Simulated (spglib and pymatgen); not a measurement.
## Cs$_{2}$NaErF$_{6}$: one structure

```
Cs2NaErF6
1.0
    0.00000     4.58007     4.58007
    4.58007     0.00000     4.58007
    4.58007     4.58007     0.00000
Cs Na Er F
2 1 1 6
Direct
  0.75000   0.75000   0.75000
  0.25000   0.25000   0.25000
  0.00000   0.00000   0.00000
  0.50000   0.50000   0.50000
  0.73725   0.73725   0.26275
  0.26275   0.26275   0.73725
  0.26275   0.73725   0.73725
  0.73725   0.26275   0.26275
  0.73725   0.26275   0.73725
  0.26275   0.73725   0.26275
```

Task: Compute the reciprocal basis b1, b2, b3 (a_i·b_j = 2π δ_ij).

Result: rows in 1/Å:
```
-0.6859   0.6859   0.6859
 0.6859  -0.6859   0.6859
 0.6859   0.6859  -0.6859
```

Zone volume 1.291 Å⁻³.

Task: Reduce the Γ-centred 4×4×4 Monkhorst–Pack mesh by symmetry and time reversal: how many points are left?

Result: 8 of 64.

Task: Give a standard band path and its points in this reciprocal basis.

Result: One answer among several that fit: the path of Hinuma et al. (seekpath, lattice type cF2): Γ–X, X–U, K–Γ, Γ–L, L–W, W–X.

```
point      k1      k2      k3
-----  ------  ------  ------
Γ      0.0000  0.0000  0.0000
X      0.5000  0.0000  0.5000
U      0.6250  0.2500  0.6250
K      0.3750  0.3750  0.7500
L      0.5000  0.5000  0.5000
W      0.5000  0.2500  0.7500
```

The structure is the DFT-relaxed one (GGA, GGA+U or r2SCAN) of Materials Project entry mp-13816. (spglib and pymatgen; tolerance 0.01 Å.)
